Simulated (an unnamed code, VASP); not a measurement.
# InS3I: VASP beside the unnamed code, part 2 of 2

Aim: how closely do two programs agree when they are given the same cell, functional and k mesh? The two relaxations start from unlike cells of this crystal (the structure described is the unnamed code's start), so only their ends are compared.

VASP 6.6.1 and the unnamed code.

So far: The structure; the unnamed code: relaxation of cell and atoms, revPBE.

The structure was built from a prototype and need not be the compound's stable phase.

## 3. VASP: relaxation of cell and atoms, revPBE

Level of this step: revPBE; plane waves and PAW (I, In_d, S) (VASP).

Its own start cell and the same functional, mesh and smearing now go to VASP, with its own data sets.

Lines of VASP's logs that name or quote its potential files are left out.

INCAR reads:

```
SYSTEM = InS3I
PREC = Accurate
ENCUT = 500
EDIFF = 1E-07
NELM = 120
ISMEAR = -1
SIGMA = 0.05
LREAL = .FALSE.
ALGO = Normal
GGA = RE
NBANDS = 25
LORBIT = 11
LWAVE = .FALSE.
LCHARG = .FALSE.
ISIF = 3
IBRION = 2
NSW = 80
EDIFFG = -0.005
LASPH = .TRUE.
GGA_COMPAT = .FALSE.
NELMIN = 4
EFERMI = MIDGAP
KPAR = 2
```

POSCAR reads:

```
InS3I
1.0
    3.6621632067      2.1143503627      4.0121521989
   -3.6621632067      2.1143503627      4.0121521989
    0.0000000000     -4.2287019405      4.0121523755
I In S
1 1 3
Direct
    0.5169007155      0.5169007155      0.5169006018
    0.0572297208      0.0572297208      0.0572297189
    0.4155257330      0.4155257330      0.9325183566
    0.4155257745      0.9325183779      0.4155256706
    0.9325183779      0.4155257745      0.4155256706
```

KPOINTS reads:

```
Automatic mesh
0
Gamma
4 4 4
0 0 0
```

PAW data sets: I, In_d and S (PBE family, release 64).

Run with:

```sh
$ mpirun -np 2 vasp_std
```

Numbers of over 12 decimals in the logs are rounded to 6 here.

The program printed:

```text
[banner, memory and clock lines left out]
running    2 mpi-ranks, on    1 nodes
 distrk:  each k-point on    1 cores,    2 groups
 distr:  one band on    1 cores,    1 groups

 POSCAR found type information on POSCAR I InS
 POSCAR found :  3 types and       5 ions
|                                                                             |
|               ----> ADVICE to this user running VASP <----                  |
|                                                                             |
|     You enforced a specific xc type in the INCAR file but a different       |
|     [... a line on the potential file left out ...]
|     I HOPE YOU KNOW WHAT YOU ARE DOING!                                     |
|                                                                             |

 LDA part: xc-table for (Slater+PW92), standard interpolation
 POSCAR, INCAR and KPOINTS ok, starting setup
 FFT: planning ... GRIDC
 FFT: planning ... GRID_SOFT
 FFT: planning ... GRID
 WAVECAR not read
 entering main loop
       N       E                     dE             d eps       ncg     rms          rms(c)
DAV:   1     0.300877668890E+03    0.30088E+03   -0.14656E+04   650   0.137E+03
DAV:   2     0.249429925183E+02   -0.27593E+03   -0.26588E+03   735   0.299E+02
DAV:   3    -0.132275461881E+02   -0.38171E+02   -0.37324E+02   868   0.120E+02
DAV:   4    -0.149963757290E+02   -0.17688E+01   -0.17577E+01   793   0.298E+01
DAV:   5    -0.150606086046E+02   -0.64233E-01   -0.64180E-01   946   0.529E+00    0.169E+01
DAV:   6    -0.129258111502E+02    0.21348E+01   -0.37418E+00   769   0.131E+01    0.105E+01
DAV:   7    -0.129620423511E+02   -0.36231E-01   -0.16859E+00   744   0.540E+00    0.718E+00
DAV:   8    -0.129541608855E+02    0.78815E-02   -0.64014E-02   877   0.155E+00    0.573E+00
DAV:   9    -0.129586569831E+02   -0.44961E-02   -0.38720E-02   666   0.120E+00    0.154E+00
DAV:  10    -0.129558292171E+02    0.28278E-02   -0.57210E-03   655   0.417E-01    0.663E-01
DAV:  11    -0.129562695028E+02   -0.44029E-03   -0.23577E-03   650   0.227E-01    0.296E-01
DAV:  12    -0.129562665610E+02    0.29418E-05   -0.18781E-04   842   0.897E-02    0.176E-01
DAV:  13    -0.129563008365E+02   -0.34275E-04   -0.45412E-05   651   0.352E-02    0.836E-02
DAV:  14    -0.129563086475E+02   -0.78110E-05   -0.78196E-06   651   0.183E-02    0.558E-02
DAV:  15    -0.129563098255E+02   -0.11780E-05   -0.19263E-06   739   0.800E-03    0.189E-02
DAV:  16    -0.129563101946E+02   -0.36917E-06   -0.63500E-07   722   0.358E-03    0.623E-03
DAV:  17    -0.129563102543E+02   -0.59722E-07   -0.56500E-08   325   0.143E-03
   1 F= -.12956310E+02 E0= -.12956290E+02  d E =-.129563E+02
[... from here on, the cycles between the ionic steps are left out ...]
   2 F= -.12956333E+02 E0= -.12956313E+02  d E =-.232177E-04
   3 F= -.12956373E+02 E0= -.12956353E+02  d E =-.625608E-04
   8 F= -.12956439E+02 E0= -.12956420E+02  d E =-.628763E-04
   9 F= -.12956452E+02 E0= -.12956433E+02  d E =-.762590E-04
  10 F= -.12956458E+02 E0= -.12956439E+02  d E =-.620050E-05
  11 F= -.12956475E+02 E0= -.12956455E+02  d E =-.226554E-04
  12 F= -.12956497E+02 E0= -.12956478E+02  d E =-.453693E-04
  13 F= -.12956502E+02 E0= -.12956482E+02  d E =-.503554E-04
  14 F= -.12956507E+02 E0= -.12956487E+02  d E =-.548975E-04
  15 F= -.12956516E+02 E0= -.12956495E+02  d E =-.901623E-05
  16 F= -.12956516E+02 E0= -.12956495E+02  d E =-.899996E-05
  17 F= -.12956527E+02 E0= -.12956506E+02  d E =-.113513E-04
 ZBRENT: can't locate minimum, use default step
 trial-energy change:   -0.000011  1 .order   -0.000011   -0.000012   -0.000010
 step:   2.7720(harm=  4.6693)  dis= 0.00384  next Energy=   -12.956556 (dE=-0.405E-04)
 bond charge predicted
       N       E                     dE             d eps       ncg     rms          rms(c)
DAV:   1    -0.129564622571E+02    0.65009E-04   -0.49904E-02   759   0.958E-01    0.914E-02
DAV:   2    -0.129565715098E+02   -0.10925E-03   -0.16736E-03   952   0.284E-01    0.353E-02
DAV:   3    -0.129565562968E+02    0.15213E-04   -0.28592E-05   984   0.353E-02    0.253E-02
DAV:   4    -0.129565474610E+02    0.88359E-05   -0.14124E-05   899   0.313E-02    0.858E-03
DAV:   5    -0.129565477527E+02   -0.29170E-06   -0.29085E-06   862   0.955E-03    0.505E-03
DAV:   6    -0.129565478313E+02   -0.78612E-07   -0.73995E-08   328   0.231E-03
  18 F= -.12956548E+02 E0= -.12956527E+02  d E =-.318700E-04
 curvature:  -6.47 expect dE=-0.233E-04 dE for cont linesearch -0.258E-05
 trial: gam=-0.05702 g(F)=  0.347E-05 g(S)=  0.135E-06 ort = 0.499E-05 (trialstep = 0.111E+01)
 search vector abs. value=  0.324E-05
 reached required accuracy - stopping structural energy minimisation
```

OUTCAR, selected parts (step 3):

```text
ion  position               nearest neighbor table
   1  0.517  0.517  0.517-   4 2.35   5 2.35   3 2.35
   2  0.057  0.057  0.057-   3 3.13   4 3.13   5 3.13
   3  0.416  0.416  0.933-   1 2.35   2 3.13
   4  0.416  0.933  0.416-   1 2.35   2 3.13
   5  0.933  0.416  0.416-   1 2.35   2 3.13

  LATTYP: Found a trigonal (rhomboedric) cell.
 ALAT       =     5.8291750768
 COS(alpha) =     0.2106107879

 Subroutine GETGRP returns: Found  6 space group operations
 (whereof  6 operations were pure point group operations)

The static configuration has the point symmetry C_3v.

 Found     13 irreducible k-points:

   k-points           NKPTS =     13   k-points in BZ     NKDIM =     13   number of bands    NBANDS=     25

   dimension x,y,z NGX =    48 NGY =   48 NGZ =   48
   dimension x,y,z NGXF=    96 NGYF=   96 NGZF=   96

   ENCUT  =  500.0 eV  36.75 Ry    6.06 a.u.  10.63 10.63 10.63*2*pi/ulx,y,z

   NELECT =      38.0000    total number of electrons

 k-points in reciprocal lattice and weights: Automatic mesh
   0.00000000  0.00000000  0.00000000       0.016
   0.25000000  0.00000000  0.00000000       0.094
   0.50000000  0.00000000  0.00000000       0.047
   0.25000000  0.25000000  0.00000000       0.094
   0.50000000  0.25000000  0.00000000       0.188
  -0.25000000  0.25000000  0.00000000       0.094
   0.50000000  0.50000000  0.00000000       0.047
   0.25000000  0.25000000  0.25000000       0.031
   0.50000000  0.25000000  0.25000000       0.094
  -0.25000000  0.25000000  0.25000000       0.094
   0.50000000  0.50000000  0.25000000       0.094
  -0.25000000  0.50000000  0.25000000       0.094
   0.50000000  0.50000000  0.50000000       0.016

 average (electrostatic) potential at core
       1 -97.3456       2 -98.8318       3 -89.5304       4 -89.5304       5 -89.5304

 E-fermi :   1.5971

 k-point     1 :       0.0000    0.0000    0.0000
  band No.  band energies     occupation
    ...
     15      -0.0939      2.00000
     16       0.2623      2.00000
     17       0.2623      2.00000
     18       0.2995      2.00000
     19       1.0483      1.99997
     20       1.9834      0.00088
     21       3.9663      0.00000
     22       3.9663      0.00000
     23       5.2688      0.00000
     24       5.2688      0.00000
    ...

 k-point     2 :       0.2500    0.0000    0.0000
  band No.  band energies     occupation
    ...
     15      -0.1632      2.00000
     16       0.1065      2.00000
     17       0.2044      2.00000
     18       0.7796      2.00000
     19       0.8466      2.00000
     20       2.5512      0.00000
     21       3.7184      0.00000
     22       4.2830      0.00000
     23       4.9960      0.00000
     24       5.5103      0.00000
    ...

 k-point     3 :       0.5000    0.0000    0.0000
  band No.  band energies     occupation
    ...
     15      -0.2007      2.00000
     16       0.0682      2.00000
     17       0.4315      2.00000
     18       0.7266      2.00000
     19       0.8952      2.00000
     20       3.0408      0.00000
     21       3.4268      0.00000
     22       4.5998      0.00000
     23       4.7422      0.00000
     24       5.6963      0.00000
    ...

  Total        0.0007851      0.0007851      0.0035758      0.0000000     -0.0000000      0.0000000
  in kB        0.0067145      0.0067145      0.0305838      0.0000000     -0.0000000      0.0000000
  external PRESSURE =       0.0146710 kB  Pullay stress =       0.0000000 kB

  energy-cutoff  :      500.00
  volume of cell :      187.33
      direct lattice vectors                 reciprocal lattice vectors
     3.658299462  2.112119627  4.040613577     0.136675525  0.078909659  0.082495728
    -3.658299462  2.112119627  4.040613577    -0.136675525  0.078909659  0.082495728
     0.000000000 -4.224240476  4.040613759     0.000000000 -0.157819311  0.082495705

 POSITION                                       TOTAL-FORCE (eV/Angst)
 -----------------------------------------------------------------------------------
      0.00000     -0.00000      6.26840        -0.000000     -0.000000      0.001246
      0.00000     -0.00000      0.70478        -0.000000     -0.000000      0.003270
      0.00000     -2.18704      7.12135        -0.000000      0.004199     -0.001505
     -1.89403      1.09352      7.12135         0.003637     -0.002100     -0.001505
      1.89403      1.09352      7.12135        -0.003637     -0.002100     -0.001505
 -----------------------------------------------------------------------------------
    total drift:                               -0.000000     -0.000709      0.000882

  FREE ENERGIE OF THE ION-ELECTRON SYSTEM (eV)
  ---------------------------------------------------
  free  energy   TOTEN  =       -12.9565478313 eV

  energy  without entropy=      -12.9565055369  energy(sigma->0) =      -12.95652668

 reached required accuracy - stopping structural energy minimisation

 total charge
# of ion       s       p       d       tot
------------------------------------------
    1        1.547   2.396   0.202   4.145
    2        1.188   0.145   9.847  11.180
    3        1.378   2.283   0.000   3.662
    4        1.378   2.283   0.000   3.662
    5        1.378   2.283   0.000   3.662
--------------------------------------------------
tot          6.870   9.392  10.049  26.310

[... 3 further parts left out ...]
```

The run keeps the 6 symmetry operations of its start, so it cannot find a distortion of lower symmetry.

## 4. Differences

Known differences besides the potentials themselves: the data sets hold 48 valence electrons in the unnamed code (on its default PAW (the set named soft_2) files) and 38 in VASP; the cutoff is 420 eV in the unnamed code and 500 eV in VASP; the unnamed code makes its cores anew for this functional, VASP keeps those of its PBE data sets; the unnamed code adds a Pulay correction to the stress that steers its cell, VASP none. Total energies have different zeros and are not compared.

Compared:

```csv
quantity,unnamed code,VASP,difference
volume (Å³),189.16,187.33,+0.98 %
"edge a after relaxation, in the typed setting (Å)",5.868,5.846,+0.38 %
```

## 5. Summary of results

```json
{
  "difference in volume (relaxation of cell and atoms, revPBE)": "0.98 %"
}
```

**Reading.** The difference in volume is 0.98 % (relaxation of cell and atoms, revPBE), within the 1.2 % picked in this series as the mark of a large difference, as far as the stopping tolerances let one tell. The data sets hold unlike numbers of valence electrons (48 in the unnamed code and 38 in VASP), so part of the differences may come from the potentials. Such differences can come from data sets, numerical settings and the points named under the comparisons, not from the functional's error against experiment.

[Lines on the potential files, build, host, timing and source positions are cut from VASP's logs without a mark.]

[Logs are printed without paths, hosts, clocks, repeated set-up lines and the standing remarks that a program may print on its own settings, such as how far it seeks lower states.]

[Hosts, paths, dates, database ids (printed as entryN), source tags and the programs' standing remarks are cut or masked in the printed files.]

[VASP runs that did not converge can be left out without a line of their own.]
